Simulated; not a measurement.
Run on the (110) slab of SiO2 (cut from a parent of space group no. 136; 12 atoms in the cell): self-consistent single point.

Level of theory: PBE, PAW files (plane waves).

```xyz
12
Lattice="2.7215 0.0000 0.0000 0.0000 6.0489 0.0000 0.0000 0.0000 15.3060" Properties=species:S:1:pos:R:3 pbc="T T T"
Si     1.3608     1.5122     6.1564
Si     0.0000     4.5367     6.1564
Si     1.3608     4.5367     9.1497
Si     0.0000     1.5122     9.1497
O      0.0000     1.5122     5.0000
O      0.0000     1.5122     7.3127
O      1.3608     3.3683     6.1564
O      1.3608     5.7050     6.1564
O      0.0000     4.5367     7.9933
O      0.0000     4.5367    10.3060
O      1.3608     0.3438     9.1497
O      1.3608     2.6806     9.1497
```

Reference input (self-consistent single point, DFT, PBE, plane waves, PAW files): basis.ecutwfc = 420 eV; kpoints.mp_grid.grid = 8 4 1; hamiltonian.xc = pbe; hamiltonian.pseudopotentials = {kind: paw} (the program's default PAW files); scf.occupations.method = fermi_dirac; scf.occupations.width = 0.1 eV; efield.axis = 3; efield.dipole_correction = true. This run's input differs from it in these lines:

Input for the program:
```diff
@@ -20,3 +20,3 @@
 basis:
-  ecutwfc: 420.0
+  ecutwfc: 295.0
 kpoints:
```

Output, abridged:

```
SCF iter   1: F=—  HF=-7097.631789 eV  |F-HF|=—  |Δ(HF+E_count)|=         —  Δρ=1.16e-1  dr2=3.53e1  ethr=3.10e-3  p=0.000 e·Å  D=1.69e-10 V/Å  ΔV_dip=-0.00 eV  dr2_dipole=1.67e-7  V_vac-E_F(+/−)=8.30/8.30 eV  ⟨swp⟩=8.7  Hψ=3700  notcnv=0  defer=21
all-band conjugate gradients solve this SCF's bands
efield: sawtooth ramp at fractional position 0.9500 (placed from the atoms, in the widest stretch of the axis that holds none …
   [... lines left out ...]
WARN: efield: at this solve's end the planar-averaged density reaches 2.03e-5 e/Å³ inside the ramp window [0.8847, 0.1153] (bound 1e-5 e/Å³) …
SCF 1 converged in 10 iterations: F = -7086.794270 eV  dr2 = 6.28e-8
Free energy (F): -7086.794270 eV
Internal energy: -7086.793057 eV  (E = F + TS)
E sigma→0 (E₀):  -7086.793663 eV
Entropy (-TS):   -0.001213 eV (-0.101 meV/atom)
Fermi energy:    0.569011 eV
Dipole field:    D = 0.000001 V/Å  (p = 0.000002 e·Å, saw-weighted, corrected)
Work function:   Φ+ = withheld (plateau slope 1.2e-2 eV/Å)   Φ− = withheld (plateau slope 1.2e-2 eV/Å)
Levels:          The Fermi level and band energies are counted from a zero that moves with the ramp; work functions are not
Vacuum region:   at the solve's end the planar-averaged density reaches 2.03e-5 e/Å³ inside the ramp window [0.8847, 0.1153] (bound 1e-5 e/Å³)
--- Forces (eV/Å), atoms counted from 1 ---
  atom   1  Si     0.00000000     0.00000000    -4.96551308
   [... lines left out ...]
  atom   6  O      0.00000000     0.00000000     2.23236522
  atom   7  O      0.00000000     2.19429191    -1.51387963
  atom   8  O      0.00000000    -2.19429191    -1.51387963
  atom   9  O      0.00000000     0.00000000    -2.22920342
  atom  10  O      0.00000000     0.00000000    -2.24886367
  atom  11  O      0.00000000     2.19433350     1.51385240
  atom  12  O      0.00000000    -2.19433350     1.51385240
```

The run converged in 10 iterations. Against the reference run the free energy goes up by 245 meV/atom, the largest force goes from 4.991 to 4.966 eV/Å and the gap on the mesh hardly changes (1.166 to 1.164 eV).

The starting cell comes from a database of computed structures (which also holds hypothetical and non-ambient phases and stackings), without a prior relaxation at this level. The slab is cut from that crystal, and its faces are unrelaxed. Its lattice was rescaled in the plane by a random factor within 2.5 % of one. Spin polarisation is off, though cut faces can carry moments; a gap of a slab can lie between surface states. Forces in this geometry exceed 1 eV/Å. The cutoff lies below the one recommended for these files.
